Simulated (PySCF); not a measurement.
SMILES FC(F)(F)I (PBE0/def2-SVP optimised geometry):

```
5

F     -0.873    -0.922    -1.095
C     -0.446    -0.325     0.000
F      0.873    -0.325     0.000
F     -0.873     0.922     0.000
I     -1.188    -1.362     1.748
```

Method: PBE0/def2-TZVP, def2 effective core potentials past Kr run with PySCF.

What are the frontier orbital energies and the dipole moment?

HOMO-2 -10.45 eV, HOMO-1 -8.22 eV, HOMO -8.22 eV, LUMO -1.85 eV, LUMO+1 2.85 eV; dipole moment 0.60 D.

On the same geometry PBE/def2-TZVP, def2 effective core potentials past Kr (PySCF) gives HOMO-2 -9.03 eV, HOMO-1 -6.97 eV, HOMO -6.97 eV, LUMO -2.72 eV, LUMO+1 1.75 eV; dipole moment 0.40 D.
